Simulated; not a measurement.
A run for the program: U-PBE/def2-TZVPP on C2H2 (SMILES [C]=C), 2S+1 = 1, a spin state set in the input, which need not be the lowest.

Input for the program:
```yaml
crystal:
  periodic: [false, false, false]
  atoms:
    - {symbol: C, position_ang: [0.81632858, -0.00915244, -0.00005499]}
    - {symbol: C, position_ang: [-0.47443461, 0.00531922, 0.00003196]}
    - {symbol: H, position_ang: [-1.01517448, 0.94868508, -0.00061298]}
    - {symbol: H, position_ang: [-1.03618930, -0.92568578, 0.00075116]}
basis:
  gaussian:
    orbitals: def2-TZVPP
hamiltonian:
  xc: {name: PBE}
magnetization: {spin_polarized: true, initial_magnetization: 0}
```

The head of its log:

```
WARN dft: RAYON_NUM_THREADS=1 ignored (pool sized by the plan → 1); use --threads N
Functional definition: PBE
integrals: 0.01 GiB planned
478 factors; their error is unknown
mean field: 0.20 GiB planned
mean field evaluation 1: about -2094.2950 eV, gradient 3.6e1 eV
mean field evaluation 2: about -2088.3464 eV, gradient 4.6e1 eV
```

Q: What total energy does the run end on?

A: -77.1800 hartree.
